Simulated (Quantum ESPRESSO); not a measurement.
An isovalent swap in KI: field gradients

Host, cell and atoms relaxed with PBE and no dispersion term (field gradients by a PBE PAW density (pw.x of a modified build of Quantum ESPRESSO, JTH datasets) with the all-electron reconstruction of Petrilli and co-workers, 20 Ha, k-mesh 3×3×3 through Γ):

| site | site symmetry | Vzz (10²¹ V/m²) | η_Q | ∣C_Q∣ (MHz) |
|---|---|---|---|---|
| K (atoms 1, 3, 5, 7) | m-3m | 0 | – | 0 (³⁹K) |
| I (atoms 2, 4, 6, 8) | m-3m | 0 | – | 0 (¹²⁷I) |

Its cell: a = 7.187 Å, b = 7.187 Å, c = 7.187 Å, α = 90.00°, β = 90.00°, γ = 90.00°.

Changed cell (atom 1 is the new one; 30 Ha, k-mesh 3×3×3 through Γ):

```yaml
crystal:
  lattice:
    - [7.04777, 0.00000, 0.00000]
    - [0.00000, 7.04777, 0.00000]
    - [0.00000, 0.00000, 7.04777]
  atoms:
    - { symbol: Na, position: [0.00000, 0.00000, 0.00000] }
    - { symbol: I, position: [0.50000, 0.00000, 0.00000] }
    - { symbol: K, position: [0.00000, 0.50000, 0.50000] }
    - { symbol: I, position: [0.50000, 0.50000, 0.50000] }
    - { symbol: K, position: [0.50000, 0.00000, 0.50000] }
    - { symbol: I, position: [0.00000, 0.00000, 0.50000] }
    - { symbol: K, position: [0.50000, 0.50000, 0.00000] }
    - { symbol: I, position: [0.00000, 0.50000, 0.00000] }
```
The cell was made here from a computed Materials Project entry: one of 4 K replaced by Na, cell and atoms relaxed (PBE without dispersion, pw.x of Quantum ESPRESSO, symmetry kept). The parent is KI in Fm-3m. The swapped cell is a model, not a known phase. Stability against distortions was not tested.

Quadrupole moments taken as inputs (sizes, barn, from the tables of PySCF and pymatgen): ³⁹K 0.0585, ¹²⁷I 0.696, ²³Na 0.104.

Convention: |Vzz| is the largest principal value, η_Q = (Vxx − Vyy)/Vzz, |C_Q| = |eQVzz/h|. Cores are frozen. I had no test against all-electron runs. Spin–orbit coupling is left out, a limit on I. Static lattice: thermal averaging is not included.

**Question.** What do the sites of the changed cell show?

**Answer.** 
```
site                distance to atom 1 (Å)  Vzz (10²¹ V/m²)   η_Q  ∣C_Q∣ (MHz)
------------------  ----------------------  ---------------  ----  -----------
Na (atom 1)                              –                0     –            0
I1 (atoms 2, 6, 8)                    3.52             7.37  0.00          124
K (atoms 3, 5, 7)                     4.98        under 0.2     –   under 0.27
I2 (atom 4)                           6.10                0     –            0
```
The swap repeats in every cell, so this is an ordered compound and not a dilute impurity.
